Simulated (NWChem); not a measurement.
```csv
,SMILES,formula,geometry optimised at
A,C=CBC,C3H7B,B3LYP/6-31G* (spherical d)
B,C=C1C[SiH2]O1,C3H6OSi,PBE0/def2-SVP
C,O=C(O)[SiH](F)F,CH2F2O2Si,B3LYP/6-31G* (spherical d)
D,C1=N[SiH2][SiH2]O1,CH5NOSi2,B3LYP/6-31G* (spherical d)
```

Question: Rank by dipole moment, lowest first, as NWChem gives it at PBE0/6-31G*. Flexible species stand in one conformer each, which need not be the lowest.

Answer: A (0.98 D), D (1.60 D), B (2.24 D), C (2.65 D)
